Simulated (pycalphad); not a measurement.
**Effect of Fe content in Cu-Fe**

Source of the numbers: pycalphad with the COST 507 light-alloy database (1999); pressure 1 atm. The database dates from 1999; later assessments differ in places, in temperatures and in the compounds included. Phase fractions are per mole of atoms. Kinetics are ignored, which matters at the lower temperatures.

```tsv
alloy	liquidus (°C)	first solid	solidus (°C)	phases at 257 °C
Cu-0.07031Fe (wt.%)	1085	fcc	1085	fcc 1.00, bcc under 0.01
Cu-0.1318Fe (wt.%)	1085	fcc	1085	fcc 1.00, bcc under 0.01
Cu-0.2637Fe (wt.%)	1086	fcc	1086	fcc 1.00, bcc under 0.01
Cu-0.5277Fe (wt.%)	1087	fcc	1087	fcc 0.99, bcc 0.01
Cu-0.7918Fe (wt.%)	1089	fcc	1088	fcc 0.99, bcc 0.01
Cu-1.056Fe (wt.%)	1090	fcc	1088	fcc 0.99, bcc 0.01
```
